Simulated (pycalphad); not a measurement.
Computed with pycalphad from the COST 507 light-alloy database (1999), at 1 atm. The data set is of 1999 and partly superseded. Phase fractions are per mole of atoms.

Task: Give the equilibrium state of Al-3.27Cu-0.53Mg (at.%) at 620 K.

Result: fcc, fraction 0.912, with 0.39 Cu, 0.58 Mg at.%; ALCU_THETA, fraction 0.088, with 33.0 Cu, no Mg at.%.

Task: Give the equilibrium state of Al-3.27Cu-0.53Mg (at.%) at 840 K.

Result: fcc, fraction 0.872, with 1.7 Cu, 0.39 Mg at.%; liquid, fraction 0.128, with 14.0 Cu, 1.5 Mg at.%.

Database names, with the compositions (at.%) that they take in these runs: ALCU_THETA: Al 67 Cu 32. An entry "none" or "no" means that the model of the phase leaves that element out.
